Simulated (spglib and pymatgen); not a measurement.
# Sr$_{2}$AlH$_{7}$ in C2/c

```cif
data_H56Al8Sr16
_chemical_formula_sum 'Sr16 Al8 H56'
_space_group_name_H-M_alt 'C2/c'
_space_group_IT_number 15
_space_group_name_Hall '-C 2yc'
_cell_length_a 13.55509
_cell_length_b 9.75245
_cell_length_c 7.98838
_cell_angle_alpha 90.000
_cell_angle_beta 115.153
_cell_angle_gamma 90.000
loop_
_space_group_symop_operation_xyz
  'x, y, z'
  '-x, -y, -z'
  '-x, y, -z+1/2'
  'x, -y, z+1/2'
  'x+1/2, y+1/2, z'
  '-x+1/2, -y+1/2, -z'
  '-x+1/2, y+1/2, -z+1/2'
  'x+1/2, -y+1/2, z+1/2'
loop_
_atom_site_label
_atom_site_type_symbol
_atom_site_symmetry_multiplicity
_atom_site_Wyckoff_symbol
_atom_site_fract_x
_atom_site_fract_y
_atom_site_fract_z
_atom_site_occupancy
Sr1 Sr 8 f 0.09410 0.17000 0.02210 1
Sr2 Sr 8 f 0.36120 0.07090 0.52320 1
Al1 Al 8 f 0.32780 0.35150 0.30770 1
H1 H 8 f 0.24870 0.35710 0.07420 1
H2 H 8 f 0.40270 0.21080 0.27370 1
H3 H 8 f 0.23410 0.24230 0.33160 1
H4 H 8 f 0.08920 0.17080 0.45910 1
H5 H 8 f 0.23850 0.00520 0.66670 1
H6 H 8 f 0.07450 0.04250 0.70670 1
H7 H 8 f 0.05850 0.39910 0.12720 1
```

Task: Decompose the zone-centre vibrations into irreducible representations and say which are IR or Raman active.

Result: Point group 2/m, 40 atoms in the primitive cell, 120 modes. Γ = 30Ag + 30Bg + 30Au + 30Bu. Acoustic: Au + 2Bu. IR active: 29Au + 28Bu. Raman active: 30Ag + 30Bg. Silent: none. (Labels as in phonopy's character tables, standard setting.)

Structure: Materials Project mp-697977, relaxed with DFT. Worked out with spglib and pymatgen to 0.01 Å.
